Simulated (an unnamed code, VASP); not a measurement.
# LaBi2ClO4: VASP beside the unnamed code

Wanted: the spread between two codes on one cell, functional and k mesh.

Calculated with the unnamed code; plane waves, with VASP 6.6.1 beside it; band structure at PBE, band structure at r2SCAN and band structure at r2SCAN, spin-orbit coupling.

### 1. The starting structure

Symmetry: P4/mmm, No. 123, tetragonal system. Conventional cell: a = 3.986 Å, b = 3.986 Å, c = 9.106 Å, α = 90.00°, β = 90.00°, γ = 90.00°. Nearest to Bi lie 4 O at 2.25 Å. Nearest to La lie 8 O at 2.48 Å. Nearest to Cl lie 8 Bi at 3.46 Å. Nearest to O lie 2 Bi at 2.25 Å and 2 La at 2.48 Å. Farther neighbours and most contacts between anions are not listed.

Structure file:

```cif
data_structure
_symmetry_space_group_name_H-M 'P 1'
_symmetry_Int_Tables_number 1
_cell_length_a 3.9863
_cell_length_b 3.9863
_cell_length_c 9.1063
_cell_angle_alpha 90.000
_cell_angle_beta 90.000
_cell_angle_gamma 90.000
_cell_volume 144.70
loop_
_atom_site_label
_atom_site_type_symbol
_atom_site_fract_x
_atom_site_fract_y
_atom_site_fract_z
_atom_site_occupancy
Bi1 Bi 0.50000 0.50000 0.72121 1
Bi2 Bi 0.50000 0.50000 0.27879 1
La3 La 0.00000 0.00000 0.00000 1
Cl4 Cl 0.00000 0.00000 0.50000 1
O5 O 0.50000 0.00000 0.83703 1
O6 O 0.50000 0.00000 0.16297 1
O7 O 0.00000 0.50000 0.83703 1
O8 O 0.00000 0.50000 0.16297 1
```

### 2. VASP: band structure, PBE

Levels along a path test the potential and the projectors away from the mesh points.

Lines of VASP's logs that name or quote its potential files are left out.

File INCAR:

```
SYSTEM = LaBi2ClO4
PREC = Accurate
ENCUT = 460
EDIFF = 1E-06
NELM = 100
ISMEAR = 0
SIGMA = 0.03
LREAL = .FALSE.
ALGO = Normal
GGA = PE
NBANDS = 56
LORBIT = 11
LWAVE = .FALSE.
LCHARG = .FALSE.
KPAR = 8
LASPH = .TRUE.
```

File POSCAR:

```
LaBi2ClO4
1.0
    3.9863000000      0.0000000000      0.0000000000
    0.0000000000      3.9863000000      0.0000000000
    0.0000000000      0.0000000000      9.1063000000
Bi La Cl O
2 1 1 4
Direct
    0.5000000000      0.5000000000      0.7212144630
    0.5000000000      0.5000000000      0.2787855370
    0.0000000000      0.0000000000      0.0000000000
    0.0000000000      0.0000000000      0.5000000000
    0.5000000000      0.0000000000      0.8370285475
    0.5000000000      0.0000000000      0.1629714525
    0.0000000000      0.5000000000      0.8370285475
    0.0000000000      0.5000000000      0.1629714525
```

File KPOINTS:

```
Automatic mesh
0
Gamma
6 6 4
0 0 0
```

File KPOINTS_OPT:

```
Line mode
8
Line-mode
Reciprocal
  0.00000000   0.00000000   0.00000000 GAMMA
  0.00000000   0.50000000   0.00000000 X

  0.00000000   0.50000000   0.00000000 X
  0.50000000   0.50000000   0.00000000 M

  0.50000000   0.50000000   0.00000000 M
  0.00000000   0.00000000   0.00000000 GAMMA

  0.00000000   0.00000000   0.00000000 GAMMA
  0.00000000   0.00000000   0.50000000 Z

  0.00000000   0.00000000   0.50000000 Z
  0.00000000   0.50000000   0.50000000 R

  0.00000000   0.50000000   0.50000000 R
  0.50000000   0.50000000   0.50000000 A

  0.50000000   0.50000000   0.50000000 A
  0.00000000   0.00000000   0.50000000 Z

  0.00000000   0.50000000   0.00000000 X
  0.00000000   0.50000000   0.50000000 R

  0.50000000   0.50000000   0.00000000 M
  0.50000000   0.50000000   0.50000000 A
```

PAW data sets: Bi_d, La, Cl and O (PBE family, release 64).

The run is started by

```bash
> mpirun -np 8 vasp_std
```

Numbers of over 12 decimals in the logs are rounded to 6 here.

Log:

```text
[banner, memory and clock lines left out]
running    8 mpi-ranks, on    1 nodes
 distrk:  each k-point on    1 cores,    8 groups
 distr:  one band on    1 cores,    1 groups

 POSCAR found type information on POSCAR BiLaClO
 POSCAR found :  4 types and       8 ions
|                                                                             |
|           W    W    AA    RRRRR   N    N  II  N    N   GGGG   !!!           |
|           W    W   A  A   R    R  NN   N  II  NN   N  G    G  !!!           |
|           W    W  A    A  R    R  N N  N  II  N N  N  G       !!!           |
|           W WW W  AAAAAA  RRRRR   N  N N  II  N  N N  G  GGG   !            |
|           WW  WW  A    A  R   R   N   NN  II  N   NN  G    G                |
|           W    W  A    A  R    R  N    N  II  N    N   GGGG   !!!           |
|                                                                             |
|     For optimal performance we recommend to set                             |
|       NCORE = 2 up to number-of-cores-per-socket                            |
|     NCORE specifies how many cores store one orbital (NPAR=cpu/NCORE).      |
|     This setting can greatly improve the performance of VASP for DFT.       |
|     The default, NCORE=1 might be grossly inefficient on modern             |
|     multi-core architectures or massively parallel machines. Do your        |
|     Unfortunately you need to use the default for GW and RPA                |
|     calculations (for HF NCORE is supported but not extensively tested      |
|     yet).                                                                   |
|                                                                             |

 LDA part: xc-table for (Slater+PW92), standard interpolation
 POSCAR, INCAR and KPOINTS ok, starting setup
 FFT: planning ... GRIDC
 FFT: planning ... GRID_SOFT
 FFT: planning ... GRID
 WAVECAR not read
 entering main loop
       N       E                     dE             d eps       ncg     rms          rms(c)
DAV:   1     0.866685683104E+03    0.86669E+03   -0.29672E+04  3920   0.162E+03
DAV:   2     0.113259222939E+03   -0.75343E+03   -0.66214E+03  3624   0.447E+02
DAV:   3    -0.478953257789E+02   -0.16115E+03   -0.15276E+03  3912   0.198E+02
DAV:   4    -0.600229529636E+02   -0.12128E+02   -0.11942E+02  4600   0.581E+01
DAV:   5    -0.607204741007E+02   -0.69752E+00   -0.69599E+00  5736   0.131E+01    0.174E+01
DAV:   6    -0.507139057017E+02    0.10007E+02   -0.28257E+01  5328   0.475E+01    0.698E+00
DAV:   7    -0.504822032536E+02    0.23170E+00   -0.58015E+00  4672   0.140E+01    0.413E+00
DAV:   8    -0.503454902743E+02    0.13671E+00   -0.84025E-01  5224   0.471E+00    0.142E+00
DAV:   9    -0.503303343853E+02    0.15156E-01   -0.14073E-01  5488   0.213E+00    0.539E-01
DAV:  10    -0.503326233453E+02   -0.22890E-02   -0.38121E-02  4536   0.117E+00    0.216E-01
DAV:  11    -0.503334016620E+02   -0.77832E-03   -0.38110E-03  5024   0.376E-01    0.105E-01
DAV:  12    -0.503337434403E+02   -0.34178E-03   -0.81636E-04  4520   0.160E-01    0.294E-02
DAV:  13    -0.503338106239E+02   -0.67184E-04   -0.15460E-04  5232   0.603E-02    0.203E-02
DAV:  14    -0.503338109814E+02   -0.35752E-06   -0.29949E-05  4864   0.304E-02    0.770E-03
DAV:  15    -0.503338138997E+02   -0.29183E-05   -0.75463E-06  3744   0.117E-02    0.302E-03
DAV:  16    -0.503338141536E+02   -0.25391E-06   -0.10318E-06  3368   0.586E-03
   1 F= -.50333814E+02 E0= -.50333814E+02  d E =-.693878E-20
 Start KPOINTS_OPT (optional k-point list driver)
k-point batch [1-30\72]
       N       E                     dE             ncg
DAV:   1     0.125754281606E+05   -0.22322E+05     3928
DAV:   2    -0.914471097375E+04   -0.21720E+05     3480
DAV:   3    -0.137969610966E+05   -0.46523E+04     4048
DAV:   4    -0.141492589155E+05   -0.35230E+03     4632
DAV:   5    -0.141705584169E+05   -0.21300E+02     5872
DAV:   6    -0.141710938474E+05   -0.53543E+00     4936
DAV:   7    -0.141711277370E+05   -0.33890E-01     6232
DAV:   8    -0.141711287106E+05   -0.97366E-03     5032
DAV:   9    -0.141711287739E+05   -0.63257E-04     5728
DAV:  10    -0.141711287764E+05   -0.24758E-05     2912
DAV:  11    -0.141711287767E+05   -0.35035E-06     2464
[...]
k-point batch [61-72\72]
       N       E                     dE             ncg
DAV:   1     0.362876440963E+05   -0.21148E+05     1528
DAV:   2     0.275066163576E+05   -0.87810E+04     1432
DAV:   3     0.256973541512E+05   -0.18093E+04     1576
DAV:   4     0.255731060698E+05   -0.12425E+03     1872
DAV:   5     0.255654015069E+05   -0.77046E+01     2304
DAV:   6     0.255651729072E+05   -0.22860E+00     2024
DAV:   7     0.255651557081E+05   -0.17199E-01     2488
DAV:   8     0.255651551421E+05   -0.56591E-03     1992
DAV:   9     0.255651551014E+05   -0.40763E-04     2344
DAV:  10     0.255651551002E+05   -0.12022E-05     1264
DAV:  11     0.255651551000E+05   -0.12245E-06      960
```

Parts of OUTCAR (step 2):

```text
ion  position               nearest neighbor table
   1  0.500  0.500  0.721-   5 2.25   7 2.25   5 2.25   7 2.25   3 3.79   3 3.79   3 3.79   3 3.79

  LATTYP: Found a simple tetragonal cell.
 ALAT       =     3.9863000000
 C/A-ratio  =     2.2843990668

 Subroutine GETGRP returns: Found 16 space group operations
 (whereof 16 operations were pure point group operations)

The static configuration has the point symmetry D_4h.

 Found     30 irreducible k-points:

   k-points           NKPTS =     30   k-points in BZ     NKDIM =     30   number of bands    NBANDS=     56

   dimension x,y,z NGX =    28 NGY =   28 NGZ =   64
   dimension x,y,z NGXF=    56 NGYF=   56 NGZF=  128

   ENCUT  =  460.0 eV  33.81 Ry    5.81 a.u.   6.97  6.97 15.92*2*pi/ulx,y,z

   NELECT =      72.0000    total number of electrons

 k-points in reciprocal lattice and weights: Automatic mesh
   0.00000000  0.00000000  0.00000000       0.007
   0.16666667  0.00000000  0.00000000       0.028
   0.33333333  0.00000000  0.00000000       0.028
   0.50000000  0.00000000  0.00000000       0.014
   0.16666667  0.16666667  0.00000000       0.028
   0.33333333  0.16666667  0.00000000       0.056
   0.50000000  0.16666667  0.00000000       0.028
   0.33333333  0.33333333  0.00000000       0.028
   0.50000000  0.33333333  0.00000000       0.028
[...]
0.50000000  0.33333333  0.50000000       0.028
   0.50000000  0.50000000  0.50000000       0.007

 average (electrostatic) potential at core
       1-105.1067       2-105.1067       3 -95.8226       4 -88.9406       5 -68.6582
       6 -68.6582       7 -68.6582       8 -68.6582

 E-fermi :   5.0483

 k-point     1 :       0.0000    0.0000    0.0000
  band No.  band energies     occupation
    ...
     32       3.7441      2.00000
     33       3.9248      2.00000
     34       4.4148      2.00000
     35       4.4148      2.00000
     36       4.4957      2.00000
     37       6.0799      0.00000
     38       8.4742      0.00000
     39      10.4209      0.00000
     40      10.4237      0.00000
     41      10.4237      0.00000
    ...

 k-point     2 :       0.1667    0.0000    0.0000
  band No.  band energies     occupation
    ...
     32       3.7784      2.00000
     33       3.9882      2.00000
     34       4.2873      2.00000
     35       4.3222      2.00000
     36       4.6451      2.00000
     37       6.9334      0.00000
     38       8.5414      0.00000
     39       9.9042      0.00000
     40      10.4099      0.00000
     41      10.4429      0.00000
    ...

 k-point     3 :       0.3333    0.0000    0.0000
  band No.  band energies     occupation
    ...
     32       3.7535      2.00000
     33       4.0809      2.00000
     34       4.1682      2.00000
     35       4.4223      2.00000
     36       4.7211      2.00000
     37       8.2821      0.00000
     38       8.9151      0.00000
     39       9.2478      0.00000
     40      10.2603      0.00000
     41      10.2935      0.00000
    ...

  Total        1.2540202      1.2540202      2.5604180      0.0000000     -0.0000000      0.0000000
  in kB       13.8845942     13.8845942     28.3491168      0.0000000     -0.0000000      0.0000000
  external PRESSURE =      18.7061017 kB  Pullay stress =       0.0000000 kB

  energy-cutoff  :      460.00
  volume of cell :      144.70
      direct lattice vectors                 reciprocal lattice vectors
     3.986300000  0.000000000  0.000000000     0.250859193  0.000000000  0.000000000
     0.000000000  3.986300000  0.000000000     0.000000000  0.250859193  0.000000000
     0.000000000  0.000000000  9.106300000     0.000000000  0.000000000  0.109814085

 POSITION                                       TOTAL-FORCE (eV/Angst)
 -----------------------------------------------------------------------------------
      1.99315      1.99315      6.56760         0.000000      0.000000     -0.534193
      1.99315      1.99315      2.53870         0.000000     -0.000000      0.534193
      0.00000      0.00000      0.00000         0.000000      0.000000      0.000000
      0.00000      0.00000      4.55315         0.000000      0.000000      0.000000
      1.99315      0.00000      7.62223        -0.000000      0.000000      0.013806
      1.99315      0.00000      1.48407         0.000000     -0.000000     -0.013806
      0.00000      1.99315      7.62223         0.000000      0.000000      0.013806
      0.00000      1.99315      1.48407         0.000000      0.000000     -0.013806
 -----------------------------------------------------------------------------------
    total drift:                                0.000000      0.000000      0.000000

  FREE ENERGIE OF THE ION-ELECTRON SYSTEM (eV)
  ---------------------------------------------------
  free  energy   TOTEN  =       -50.3338141536 eV

  energy  without entropy=      -50.3338141536  energy(sigma->0) =      -50.33381415

 total charge
# of ion       s       p       d       f       tot
--------------------------------------------------
    1        1.606   0.913  10.023   0.000  12.542
    2        1.606   0.913  10.023   0.000  12.542
    3        2.021   5.725   0.586   0.252   8.585
    4        1.597   3.511   0.000   0.000   5.108
    5        1.578   3.441   0.000   0.000   5.020
    6        1.578   3.441   0.000   0.000   5.020
    7        1.578   3.441   0.000   0.000   5.020
    8        1.578   3.441   0.000   0.000   5.020
--------------------------------------------------
tot         13.143  24.827  20.633   0.252  58.855

[... 3 further parts left out ...]
```

The run ends at a pressure of 1.87 GPa, with forces up to 0.53 eV/Å.

### 3. The unnamed code: band structure, PBE

The unnamed code runs on its default PAW (the set named soft_2) files.

The same cell, functional, mesh and smearing now go to the unnamed code, which takes its cutoff from its data sets.

File input.yaml:

```yaml
crystal:
  lattice:
    - [3.9863, 0.0, 0.0]
    - [0.0, 3.9863, 0.0]
    - [0.0, 0.0, 9.1063]
  atoms:
    - { symbol: Bi, position: [0.5, 0.5, 0.721214463] }
    - { symbol: Bi, position: [0.5, 0.5, 0.278785537] }
    - { symbol: La, position: [0.0, 0.0, 0.0] }
    - { symbol: Cl, position: [0.0, 0.0, 0.5] }
    - { symbol: O, position: [0.5, 0.0, 0.8370285475] }
    - { symbol: O, position: [0.5, 0.0, 0.1629714525] }
    - { symbol: O, position: [0.0, 0.5, 0.8370285475] }
    - { symbol: O, position: [0.0, 0.5, 0.1629714525] }
hamiltonian:
  xc: pbe
  pseudopotentials: { kind: paw }
kpoints:
  mp_grid: { grid: [6, 6, 4] }
  band_path:
    path:
      - [0.0, 0.0, 0.0]
      - [0.0, 0.14286, 0.0]
      - [0.0, 0.28571, 0.0]
      - [0.0, 0.5, 0.0]
      - [0.07143, 0.5, 0.0]
      - [0.28571, 0.5, 0.0]
      - [0.42857, 0.5, 0.0]
      - [0.42857, 0.42857, 0.0]
      - [0.28571, 0.28571, 0.0]
      - [0.07143, 0.07143, 0.0]
      - [0.0, 0.0, 0.0]
      - [0.0, 0.0, 0.14286]
      - [0.0, 0.0, 0.35714]
      - [0.0, 0.0, 0.5]
      - [0.0, 0.14286, 0.5]
      - [0.0, 0.28571, 0.5]
      - [0.0, 0.5, 0.5]
      - [0.07143, 0.5, 0.5]
      - [0.28571, 0.5, 0.5]
      - [0.42857, 0.5, 0.5]
      - [0.5, 0.5, 0.5]
      - [0.28571, 0.28571, 0.5]
      - [0.14286, 0.14286, 0.5]
      - [0.0, 0.5, 0.0]
      - [0.0, 0.5, 0.14286]
      - [0.0, 0.5, 0.35714]
      - [0.0, 0.5, 0.5]
      - [0.5, 0.5, 0.14286]
      - [0.5, 0.5, 0.28571]
      - [0.5, 0.5, 0.5]
    npoints: 1
scf:
  occupations: { method: gaussian, width: 0.03 }
  n_extra_bands: 10
output:
  forces: true
  stress: true
  eigenvalues: true
  write_density: true
  write_potential: true
  elf: true
  volumetric_format: npy
```

The run is started by

```bash
> dft run input.yaml --threads 4 --pin off --max-ram 9216MiB --backend cpu --events-out ev --progress --plain --runs-dir out
```

Log:

```text
scf.n_extra_bands = 10 over 36 filled bands (N_el = 72.0): the run solves 46 bands
Engine: dft, x86_64-unknown-linux-gnu
Pseudopotentials: kind: paw
Pseudopotential: Bi, paw, valence charge 15, recommended cutoff 420 eV (normal), Bi.paw
Pseudopotential: La, paw, valence charge 11, recommended cutoff 420 eV (normal), La.paw
Pseudopotential: Cl, paw, valence charge 7, recommended cutoff 420 eV (normal), Cl.paw
Pseudopotential: O, paw, valence charge 6, recommended cutoff 420 eV (normal), O.paw
Functional definition: PBE
  parameter kappa = 0.804
  parameter beta = 0.066725
  exchange = pbe_x(kappa = kappa, mu = beta*pi^2/3)
  correlation = pbe_c(beta = beta)
Crystal: 8 atoms, lattice volume = 144.704 Å³
Basis set: ecut = 420 eV, 2839 PW (Γ), exchange–correlation on 54×54×128 points (8 copies of the dense FFT grid, shifted against one another)
Bands: 46, of which v1, the nominal top of the filled ones, is band 36 counted from 1 (35 counted from 0)
Symmetry: 16 space group operations
Space group: P4/mmm (ITA 123), of the structure as read, at distance tolerance 5.3e-5 Å
k-points: 30 of 144
Non-local potential: Bi, projectors of the file, l = 0: 2, l = 1: 2, l = 2: 2, l = 3: 2
Non-local potential: La, projectors of the file, l = 0: 3, l = 1: 2, l = 2: 2, l = 3: 3
Non-local potential: Cl, projectors of the file, l = 0: 2, l = 1: 2, l = 2: 2
Non-local potential: O, projectors of the file, l = 0: 2, l = 1: 2, l = 2: 1
PAW form: soft (Blöchl's): semilocal exchange-correlation on the pseudo side does not see the compensation charge
PAW one-centre angular grid: Bi, 590 points (default); XC on 64 Gauss nodes
PAW one-centre angular grid: La, 590 points (default); XC on 64 Gauss nodes
PAW one-centre angular grid: Cl, 110 points (default); XC on 64 Gauss nodes
PAW one-centre angular grid: O, 110 points (default); XC on 64 Gauss nodes
Initial density: superposition of atomic densities (neutral atoms: chi_scale 0, normalization atom), corrected by the library's trained network
Initial wavefunctions: pseudopotential atomic-orbital guess
Functional: x = pbe(κ = 0.804, μ = 0.219515), c = pbe(β = 0.066725)
SCF iter   1: F=—  HF=-34398.363724 eV  |F-HF|=—  |Δ(HF+E_count)|=         —  Δρ=1.31e-3  dr2=1.35e-3  ethr=1.77e-3  ⟨swp⟩=5.7  Hψ=5649  notcnv=0  defer=5
preconditioner: auto → Resta (q_TF=auto, 2.429 Å⁻¹)  ε∞=3.6  [insulator: Δε(μ)=1.234 eV  Ē_g=15.991 eV  σ=0.030 eV  W_gap=1.00  n_scr=38 (ndim 8)  ℏωp=25.8 eV  f_vac=0.015  D(μ)=0.00/eV (n_scr^D=0)  ε∞_Penn≈3.6]
SCF iter   2: F=—  HF=-34398.364970 eV  |F-HF|=—  |Δ(HF+E_count)|=   1.25e-3  Δρ=7.20e-4  dr2=2.44e-4  ethr=1.87e-6  ⟨swp⟩=2.6  Hψ=3054  notcnv=0  defer=142
SCF iter   3: F=—  HF=-34398.365499 eV  |F-HF|=—  |Δ(HF+E_count)|=   5.29e-4  Δρ=3.20e-4  dr2=1.19e-4  ethr=3.39e-7  ⟨swp⟩=2.0  Hψ=2084  notcnv=0  defer=142
SCF iter   4: F=—  HF=-34398.365515 eV  |F-HF|=—  |Δ(HF+E_count)|=   1.56e-5  Δρ=7.47e-5  dr2=6.00e-6  ethr=1.65e-7  ⟨swp⟩=2.0  Hψ=1814  notcnv=0  defer=142
SCF iter   5: F=—  HF=-34398.365690 eV  |F-HF|=—  |Δ(HF+E_count)|=   1.75e-4  Δρ=1.96e-5  dr2=5.27e-7  ethr=8.34e-9  ⟨swp⟩=2.0  Hψ=2232  notcnv=0  defer=142
SCF iter   6: F=-34398.365691 eV  HF=-34398.365691 eV  |F-HF|=5.22e-8  |Δ(HF+E_count)|=   9.47e-7  Δρ=6.44e-6  dr2=7.86e-8  ethr=1.39e-10  ⟨swp⟩=15.1  Hψ=11526  notcnv=0
SCF 1 converged in 6 iterations: F = -34398.365691 eV  dr2 = 7.86e-8
  greatest PAW one-centre occupation: 0.992 electrons in one spin orbital (limit 2), on the Bi atom at site 1 (counted from 0), in its partial waves of l = 2
NSCF: frozen V_eff on 30 k-points
SCF converged after 6 iterations
Free energy (F): -34398.365691 eV
Harris-Foulkes:  -34398.365691 eV  (|F-HF|=5.22e-8)
Internal energy: -34398.365691 eV  (E = F + TS)
E sigma→0 (E₀):  -34398.365691 eV
Fermi energy:    8.796835 eV
--- Per-component energies (eV) ---
  E_band       = -233.960873
  E_kinetic    = 1657.973917
  E_local      = -5479.941564  (includes V_loc(G=0)·N_el)
  E_nonlocal   = 1446.531414
  E_hartree    = 1929.423106
  E_xc         = -846.826725
  E_vxc        = -937.755758  (∫ρ·V_xc dr)
  E_paw        = -28036.602889  (= ΣΔE_a)
  E_vpaw       = -779.627984  (= ΣTr[D̂ρ^β])
  E_aug_tail   = 0.009048  (compensation charges beyond the density's cutoff)
  E_ewald      = -5068.931998
  E_smearing   = -0.000000  (= −TS)
  E_closure    = 0.000000  (closes the sum)
  Σ components = -34398.365691   (vs F -34398.365691, Δ=0.00e0)
--- Forces (eV/Å), atoms counted from 1 ---
  atom   1  Bi     0.00000000     0.00000000    -0.47860879
  atom   2  Bi    -0.00000000     0.00000000     0.47860879
  atom   3  La     0.00000000     0.00000000     0.00000000
  atom   4  Cl     0.00000000     0.00000000     0.00000000
  atom   5  O      0.00000000     0.00000000    -0.01909611
  atom   6  O     -0.00000000     0.00000000     0.01909611
  atom   7  O     -0.00000000     0.00000000    -0.01909611
  atom   8  O      0.00000000     0.00000000     0.01909611
  max |Σ_I F_I| component: 6.94e-18 eV/Å
--- Stress (GPa, compression-positive) ---
        1.793079       0.000000       0.000000
        0.000000       1.793079       0.000000
        0.000000       0.000000       3.305927
  P = ⅓ Tr σ = 2.2974 GPa (22.974 kbar)
--- Band table (eV; the first three rows and the last of 30) ---
  k-point 0: bands = [... 32 lower, 7.2392, 7.7313, 7.7313, 7.8152, 9.4118, 11.8054, 13.6645, 13.6749, ... 6 higher]
  k-point 1: bands = [... 32 lower, 7.2351, 7.7227, 7.7227, 7.7418, 9.5609, 11.5684, 13.6538, 13.6538, ... 6 higher]
  k-point 2: bands = [... 32 lower, 7.2315, 7.6691, 7.7141, 7.7141, 9.7334, 11.3180, 13.6379, 13.6379, ... 6 higher]
  k-point 29: bands = [... 32 lower, 7.4254, 7.5169, 7.6429, 7.8784, 12.4589, 12.4589, 13.0241, 13.1383, ... 6 higher]
```

The job ended after 4.3 s (4 threads of Intel Xeon at 2.60GHz (Ice Lake), shared host; peak memory 0.62 GiB; 16 s of CPU time).

In the SCF lines HF is the Harris–Foulkes energy and dr2 the Hartree energy of the density residual, in eV; the loop may stop once dr2 is under the threshold and the program's other checks hold. Hψ counts applications of the Hamiltonian.

(Continued in part 2 of 3.)

[Lines on the potential files, build, host, timing and source positions are cut from VASP's logs without a mark.]

[Logs are printed without paths, hosts, clocks, repeated set-up lines and the standing remarks that a program may print on its own settings, such as how far it seeks lower states.]

[Hosts, paths, dates, database ids (printed as entryN), source tags and the programs' standing remarks are cut or masked in the printed files.]
